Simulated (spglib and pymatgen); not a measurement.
Simulated powder pattern, Cu Kα1, λ = 1.54056 Å (kinematic, ideal powder, no thermal factors, no anomalous dispersion; the 14 strongest lines at most, above 1 %, up to 2θ = 90°):

| 2θ (°) | I/Imax (%) |
|---|---|
| 21.04 | 18 |
| 30.46 | 11 |
| 31.11 | 100 |
| 32.06 | 40 |
| 33.83 | 18 |
| 33.87 | 20 |
| 38.41 | 24 |
| 39.65 | 13 |
| 42.99 | 11 |
| 44.39 | 9.9 |
| 46.16 | 23 |
| 46.28 | 24 |
| 52.19 | 10.0 |
| 57.41 | 12 |

Task: To which candidate does the pattern belong?
A. CaB2H10N2, C2 (No. 5), a = 9.0599 Å, b = 4.4725 Å, c = 6.3537 Å, α = γ = 90.00°, β = 93.43°
B. Ca2BClO3, P2₁/c (No. 14), a = 3.9837 Å, b = 8.7536 Å, c = 12.5166 Å, α = γ = 90.00°, β = 100.32°
C. Ca2BN2Cl, Pnma (No. 62), a = 11.7307 Å, b = 3.9204 Å, c = 9.0446 Å, α = β = γ = 90.00°
D. Sr2BN2Cl, Pnma (No. 62), a = 12.5395 Å, b = 4.2034 Å, c = 9.2810 Å, α = β = γ = 90.00°

Result: C, Ca2BN2Cl, Pnma (No. 62), a = 11.7307 Å, b = 3.9204 Å, c = 9.0446 Å, α = β = γ = 90.00°

Other candidates: CaB2H10N2, DFT-relaxed, Materials Project mp-1103502; Sr2BN2Cl, DFT-relaxed, Materials Project mp-23131; Ca2BClO3, DFT-relaxed, Materials Project mp-554263.

Coordinates from mp-23632 of the Materials Project (computed, not measured). Analysis: spglib and pymatgen, 0.01 Å.
